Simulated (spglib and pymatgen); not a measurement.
```
CELL_PARAMETERS angstrom
     -3.59335     3.62412     5.07561
      3.59335    -3.62412     5.07561
      3.59335     3.62412    -5.07561
ATOMIC_POSITIONS crystal
  Y  0.00000 0.00000 0.50000
  Y  0.00000 0.50000 0.00000
  Y  0.00000 0.00000 0.00000
  Y  0.50000 0.00000 0.50000
  Cr 0.50000 0.50000 0.50000
  Cr 0.50000 0.00000 0.00000
  Sb 0.50000 0.50000 0.00000
  Sb 0.00000 0.50000 0.50000
  O  0.12220 0.87220 0.25000
  O  0.87780 0.12780 0.75000
  O  0.41180 0.16180 0.25000
  O  0.58820 0.83820 0.75000
  O  0.83070 0.58070 0.25000
  O  0.16930 0.41930 0.75000
  O  0.41280 0.57810 0.24310
  O  0.58720 0.42190 0.75690
  O  0.83500 0.16970 0.25690
  O  0.16500 0.83030 0.74310
  O  0.58720 0.83030 0.16530
  O  0.41280 0.16970 0.83470
  O  0.16500 0.42190 0.33470
  O  0.83500 0.57810 0.66530
```

### Question
Compute the reciprocal basis b1, b2, b3 (a_i·b_j = 2π δ_ij).

### Answer
rows in 1/Å:
```
0.0000  0.8669  0.6190
0.8743  0.0000  0.6190
0.8743  0.8669  0.0000
```

Zone volume 0.9382 Å⁻³.

### Question
How many irreducible k-points remain of a Γ-centred 6×6×6 mesh, with time reversal?

### Answer
46 of 216.

### Question
Which high-symmetry points and path would a band plot use?

### Answer
One answer among several that fit: the path of Hinuma et al. (seekpath, lattice type oI1): Γ–X, X–F_2, Σ_0–Γ, Γ–Y_0, U_0–X, Γ–R, R–W, W–S, S–Γ, Γ–T, T–W.

| point | k1 | k2 | k3 |
|---|---|---|---|
| Γ | 0.0000 | 0.0000 | 0.0000 |
| X | 0.5000 | 0.5000 | -0.5000 |
| F_2 | 0.3753 | 0.6247 | -0.3753 |
| Σ_0 | -0.3753 | 0.3753 | 0.3753 |
| Y_0 | 0.3775 | -0.3775 | 0.3775 |
| U_0 | 0.6225 | 0.3775 | -0.3775 |
| R | 0.0000 | 0.5000 | 0.0000 |
| W | 0.2500 | 0.2500 | 0.2500 |
| S | 0.5000 | 0.0000 | 0.0000 |
| T | 0.0000 | 0.0000 | 0.5000 |

The structure is the DFT-relaxed one (GGA, GGA+U or r2SCAN) of Materials Project entry mp-1216201. Worked out with spglib and pymatgen to 0.01 Å.
